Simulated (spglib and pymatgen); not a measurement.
This cell was written in a non-standard basis with a shifted origin.

```xyz
6
Lattice="8.3450 -4.8180 -2.9484 -5.5633 0.0000 0.0000 2.7817 4.8180 0.0000" Properties=species:S:1:pos:R:3 pbc="T T T"
B      2.7922     2.5963    -1.2549
B      2.7922    -0.6157    -1.2549
Ru     4.1830    -1.4188    -2.7291
Ru     5.5739    -3.8277    -2.7291
Ru     6.9647    -1.4188    -2.7291
Yb     0.0105     0.9902    -1.2549
```

Question: What is the symmetry of this crystal? Give space group, standard cell and sites.

Answer: Hexagonal, point group 6/mmm, Pearson symbol hP6; the primitive cell holds 6 atoms. Sites, in one of the equivalent choices of origin:

Space group P6/mmm (No. 191); a = b = 5.5633 Å, c = 2.9484 Å, α = β = 90.00°, γ = 120.00°

| atom | site | symmetry | x | y | z |
|---|---|---|---|---|---|
| Yb | 1a | 6/mmm | 0.0000 | 0.0000 | 0.0000 |
| B | 2c | -6m2 | 0.3333 | 0.6667 | 0.0000 |
| Ru | 3g | mmm | 0.5000 | 0.5000 | 0.5000 |

Structure: Materials Project mp-3268, relaxed with DFT. Analysis: spglib and pymatgen, 0.01 Å.
